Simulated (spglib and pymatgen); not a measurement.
Simulated powder pattern, Co Kα, λ = 1.79026 Å (kinematic, ideal powder, no thermal factors, no anomalous dispersion; the 14 strongest lines at most, above 1 %, up to 2θ = 90°):

| 2θ (°) | I/Imax (%) |
|---|---|
| 20.41 | 6.9 |
| 23.61 | 10 |
| 33.64 | 100 |
| 41.52 | 44 |
| 48.31 | 55 |
| 54.46 | 6.1 |
| 60.16 | 37 |
| 64.23 | 1.5 |
| 70.73 | 31 |
| 75.74 | 3.6 |
| 80.64 | 18 |
| 85.48 | 13 |

Q: To which candidate does the pattern belong?
A. Cs2RbScF6, Fm-3m (No. 225), a = b = c = 9.5191 Å, α = β = γ = 90.00°
B. Rb2LiScF6, Fm-3m (No. 225), a = b = c = 8.4671 Å, α = β = γ = 90.00°
C. Rb2NaScF6, Fm-3m (No. 225), a = b = c = 8.7491 Å, α = β = γ = 90.00°
D. Rb2NaPdF6, I4/mmm (No. 139), a = b = 6.0988 Å, c = 9.0008 Å, α = β = γ = 90.00°

A: C, Rb2NaScF6, Fm-3m (No. 225), a = b = c = 8.7491 Å, α = β = γ = 90.00°

Other candidates: Cs2RbScF6, DFT-relaxed, Materials Project mp-1111963; Rb2LiScF6, DFT-relaxed, Materials Project mp-1113703; Rb2NaPdF6, DFT-relaxed, Materials Project mp-1205865.

The structure is the DFT-relaxed one (GGA, GGA+U or r2SCAN) of Materials Project entry mp-1113669. Analysis: spglib and pymatgen, 0.01 Å.
